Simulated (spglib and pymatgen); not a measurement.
This cell was written in a non-standard basis with a shifted origin.

```xyz
27
Lattice="-7.7004 5.5066 0.0000 4.0133 -5.5066 8.9012 7.7004 5.5066 0.0000" Properties=species:S:1:pos:R:3 pbc="T T T"
Ta     3.1452     2.2618     1.0502
Ta     3.1019     5.9854     1.0840
Ta     4.9933     0.4788     4.7940
Ta    -2.7504     2.2618     4.8278
Ta     6.0543    -1.6897     7.3896
Ta    -4.5553     4.2023     1.0502
Ta     4.9500     4.2023     4.8278
Ta    -1.6462     0.4788     7.3896
Ta     6.0543     2.6473     7.3896
Te     0.6091     2.2530     7.5258
Te    -2.5844     2.3114     1.8878
Te     7.0054     2.3576     4.6881
Te     1.0898     4.1065     1.1899
Te     8.0326     0.4788     7.5213
Te     1.0644     0.4788     1.2104
Te    -0.6696     0.4788     4.6676
Te    -0.6950     4.1065     4.6881
Te     3.7990     4.2111     7.2534
Te     5.1160     4.1528     1.8878
Te     2.9792     2.3114     3.9902
Te     4.0759     0.4788     7.2578
Te     1.0898     7.8642     1.1899
Te     0.6091    -1.2954     7.5258
Te    -2.5282     5.9854     1.8673
Te     2.9230     5.9854     4.0107
Te     3.7990    -3.2536     7.2534
Te     2.9792    -1.3538     3.9902
```

Q: Determine the space group and list the independent atoms.

A: Monoclinic, point group 2/m, Pearson symbol mS54; the primitive cell holds 27 atoms. Sites, in one of the equivalent choices of origin:

Space group C2/m (No. 12); a = 15.4009 Å, b = 11.0131 Å, c = 9.6346 Å, α = 90.00°, β = 112.50°, γ = 90.00°

```tsv
atom	site	symmetry	x	y	z
Ta	8j	1	0.1406	0.1619	0.2878
Ta	4i	m	0.1387	0.5000	0.2916
Ta	4g	2	0.0000	0.3031	0.0000
Ta	2a	2/m	0.0000	0.0000	0.0000
Te	8j	1	0.2089	0.1664	0.6181
Te	4i	m	0.2942	0.0000	0.3796
Te	8j	1	0.1501	0.1611	0.0153
Te	4i	m	0.0098	0.0000	0.3058
Te	8j	1	0.0109	0.3294	0.3035
Te	4i	m	0.1320	0.5000	0.0148
```

Structure: Materials Project mp-1967, relaxed with DFT. By spglib and pymatgen, symprec 0.01 Å.
